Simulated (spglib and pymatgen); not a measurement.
Simulated powder pattern, Cu Kα, λ = 1.54184 Å (kinematic, ideal powder, no thermal factors, no anomalous dispersion; the 14 strongest lines at most, above 1 %, up to 2θ = 90°):

```
2θ (°)  I/Imax (%)
------  ----------
21.16           73
24.48           39
34.89          100
41.16           42
43.08           12
50.17           18
55.03           18
56.58           16
62.56           36
66.83           13
73.67           11
77.66           13
78.97          8.0
84.18           15
```

### Question
Pick the candidate that matches the pattern.
A. MgS, Fm-3m (No. 225), a = b = c = 5.2088 Å, α = β = γ = 90.00°
B. DyMg3, Fm-3m (No. 225), a = b = c = 7.2740 Å, α = β = γ = 90.00°
C. DyMg2, P6₃/mmc (No. 194), a = b = 6.0230 Å, c = 9.7948 Å, α = β = 90.00°, γ = 120.00°
D. Mg2Ge, Fm-3m (No. 225), a = b = c = 6.3686 Å, α = β = γ = 90.00°

### Answer
B, DyMg3, Fm-3m (No. 225), a = b = c = 7.2740 Å, α = β = γ = 90.00°

Other candidates: DyMg2, DFT-relaxed, Materials Project mp-30602; MgS, DFT-relaxed, Materials Project mp-1315; Mg2Ge, DFT-relaxed, Materials Project mp-408.

Structure: Materials Project mp-1546, relaxed with DFT. Worked out with spglib and pymatgen to 0.01 Å.
